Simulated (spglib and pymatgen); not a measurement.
## EuH2: one structure

```
EuH2
1.0
    6.12157     0.00000     0.00000
    0.00000     3.72590     0.00000
    0.00000     0.00000     7.10235
Eu H
4 8
Direct
  0.24168   0.25000   0.88579
  0.75832   0.75000   0.11421
  0.25832   0.75000   0.38579
  0.74168   0.25000   0.61421
  0.35606   0.25000   0.56909
  0.64394   0.75000   0.43091
  0.14394   0.75000   0.06909
  0.85606   0.25000   0.93091
  0.96919   0.25000   0.31850
  0.03081   0.75000   0.68150
  0.53081   0.75000   0.81850
  0.46919   0.25000   0.18150
```

Question: Give the reciprocal lattice vectors (with 2π) and the volume of the Brillouin zone.

Answer: rows in 1/Å:
```
1.0264  0.0000  0.0000
0.0000  1.6864  0.0000
0.0000  0.0000  0.8847
```

Zone volume 1.531 Å⁻³.

Question: How many irreducible k-points remain of a Γ-centred 4×6×4 mesh, with time reversal?

Answer: 36 of 96.

Coordinates from mp-1102496 of the Materials Project (computed, not measured). (spglib and pymatgen; tolerance 0.01 Å.)
